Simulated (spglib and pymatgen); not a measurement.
# Cs2Ge2S5 structure problem

Space group C2/c (No. 15); a = 15.9486 Å, b = 16.0577 Å, c = 9.5735 Å, α = 90.00°, β = 105.26°, γ = 90.00°

```tsv
atom	site	symmetry	x	y	z
Cs	8f	1	0.1328	0.0739	0.1374
Cs	8f	1	0.1542	0.3648	0.3686
Ge	8f	1	0.0642	0.2050	0.6196
Ge	8f	1	0.3978	0.1324	0.1057
S	8f	1	0.3333	0.2145	0.2401
S	8f	1	0.1983	0.4404	0.0375
S	4e	2	0.0000	0.1210	0.7500
S	8f	1	0.1166	0.1299	0.4803
S	8f	1	0.0395	0.2833	0.0266
S	4e	2	0.0000	0.5519	0.2500
```

Q: Compute the powder pattern for Co Kα radiation (λ = 1.79026 Å).

A: Simulated powder pattern, Co Kα, λ = 1.79026 Å (kinematic, ideal powder, no thermal factors, no anomalous dispersion; the 30 strongest lines at most, above 1 %, up to 2θ = 90°):

| 2θ (°) | d (Å) | I/Imax (%) | hkl |
|---|---|---|---|
| 18.55 | 5.555 | 24 | (220) |
| 21.27 | 4.850 | 29 | (-3 1 1) |
| 22.52 | 4.584 | 94 | (-1 1 2) |
| 24.14 | 4.281 | 66 | (131) |
| 25.77 | 4.014 | 50 | (040) |
| 25.84 | 4.003 | 81 | (112)+(022) |
| 26.70 | 3.876 | 64 | (-3 1 2) |
| 26.91 | 3.847 | 84 | (400) |
| 27.98 | 3.703 | 53 | (330) |
| 28.10 | 3.688 | 100 | (-3 3 1) |
| 28.14 | 3.682 | 38 | (041) |
| 29.07 | 3.567 | 28 | (-1 3 2)+(202) |
| 31.76 | 3.272 | 27 | (132) |
| 31.88 | 3.260 | 26 | (222) |
| 32.56 | 3.193 | 32 | (241) |
| 32.95 | 3.157 | 23 | (-4 2 2) |
| 34.48 | 3.020 | 44 | (421) |
| 34.71 | 3.001 | 74 | (-2 4 2)+(312) |
| 35.45 | 2.940 | 53 | (-2 2 3) |
| 36.02 | 2.895 | 36 | (-5 1 2) |
| 37.14 | 2.811 | 32 | (-4 4 1) |
| 37.60 | 2.777 | 41 | (440) |
| 39.23 | 2.666 | 26 | (242)+(-1 5 2) |
| 39.43 | 2.653 | 29 | (332) |
| 39.74 | 2.634 | 30 | (-4 2 3)+(402) |
| 47.99 | 2.201 | 24 | (-6 2 3) |
| 56.67 | 1.886 | 38 | (-6 6 1) |
| 58.41 | 1.834 | 25 | (-2 8 2)+(372) |
| 61.56 | 1.749 | 27 | (282) |
| 65.68 | 1.651 | 28 | (-1 7 4)+(354) |

Coordinates from mp-572598 of the Materials Project (computed, not measured). Analysis: spglib and pymatgen, 0.01 Å.
